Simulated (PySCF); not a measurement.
Gas-phase reaction: Sn(CH3)4 → SnH2 + 2 C2H4 + H2

Computed with PySCF and rigid-rotor harmonic-oscillator thermochemistry at 1 bar. † marks an energy on the PBE0/def2-TZVP geometry and frequencies. MP2 and CCSD(T) freeze the core. All species are closed-shell singlets. B3LYP is the form with VWN-RPA correlation. Sn: scalar-relativistic def2 core potential, no spin-orbit coupling. SnH2: computed as isolated molecules; such fragments, hydroxides, amides, oligomers or adducts are transient or little studied in the gas. MP2 isn't extrapolated to the basis-set limit; its ΔH°(298 K) is 370.6 kJ in def2-SVP and 407.7 kJ in def2-TZVPP. CCSD(T) isn't extrapolated to the basis-set limit. The harmonic model lacks anharmonicity and excited electronic states, which grow with temperature; levels with a mode under 35 cm⁻¹ are left out. Internal rotation in Sn(CH3)4 is treated as a harmonic vibration of one conformer, which makes the entropy rough.

ΔH° and ΔS° at 298 K: B3LYP/def2-TZVP† 296 kJ, 387 J/K; CCSD(T)/def2-SVP† 323 kJ, 387 J/K; M06-2X/def2-TZVP† 375 kJ, 387 J/K; MP2/def2-TZVPP† 408 kJ, 387 J/K; PBE/def2-TZVP† 345 kJ, 387 J/K; PBE0/def2-SVP† 372 kJ, 387 J/K.

Q: With the heat capacities included, give log10 K (1 bar) at 600, 1400, 1600, 1800, 2000 K from B3LYP/def2-TZVP†, CCSD(T)/def2-SVP†, M06-2X/def2-TZVP†, MP2/def2-TZVPP†, PBE/def2-TZVP†, PBE0/def2-SVP†.

A: 
```tsv
T (K)	B3LYP/def2-TZVP†	CCSD(T)/def2-SVP†	M06-2X/def2-TZVP†	MP2/def2-TZVPP†	PBE/def2-TZVP†	PBE0/def2-SVP†
600	-5.7	-8.1	-12.6	-15.4	-9.9	-12.3
1400	8.4	7.3	5.4	4.2	6.5	5.5
1600	9.6	8.7	7.0	5.9	8.0	7.1
1800	10.5	9.7	8.2	7.3	9.1	8.3
2000	11.2	10.5	9.1	8.3	9.9	9.2
```
